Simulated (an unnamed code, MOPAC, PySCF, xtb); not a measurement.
Complex: H2O (SMILES O) (first 3 atoms) with C3H8O (SMILES CC(C)O); geometry from B3LYP-D3(BJ)/def2-TZVP, rigid monomers moved along the line of their centres of mass till H3···O7 is 2.61 Å.
(charge 0, multiplicity 1):
```xyz
15

O     -0.5100    -0.2500     0.8198
H     -0.8964     0.4894     0.3410
H     -0.8404    -0.1695     1.7318
C      1.2053    -1.1384     4.6586
C      0.2971     0.0339     4.9969
C      0.8678     1.3669     4.5529
O     -0.9819    -0.1026     4.3387
H      2.1677    -1.0351     5.1637
H      1.3776    -1.1854     3.5821
H      0.7622    -2.0844     4.9807
H      0.1201     0.0604     6.0789
H      0.1757     2.1761     4.7881
H      1.0470     1.3596     3.4765
H      1.8133     1.5608     5.0610
H     -1.3705    -0.9474     4.5926
```

Interaction energies are E(AB) − E(A) − E(B) at the monomers' geometry in the complex; basis-set methods are counterpoise corrected. Rows marked so take none.

Rows in 3-21G carry no dispersion term and start afresh at each structure. The state reached by PM3 isn't checked.

Codes used: the unnamed code with Gaussian orbitals; MOPAC for PM3 (differences of heats of formation); PySCF for 3-21G rows; xtb for the GFN methods.

Task: One of these levels gives -141.2 meV for the interaction energy. Name it.
A) PM3
B) wB97X-V/def2-TZVPPD
C) GFN1-xTB
D) HF/3-21G (no counterpoise)

Result: C, GFN1-xTB. The others give -74.6 (PM3), -257.4 (HF/3-21G (no counterpoise)), -173.7 (wB97X-V/def2-TZVPPD)
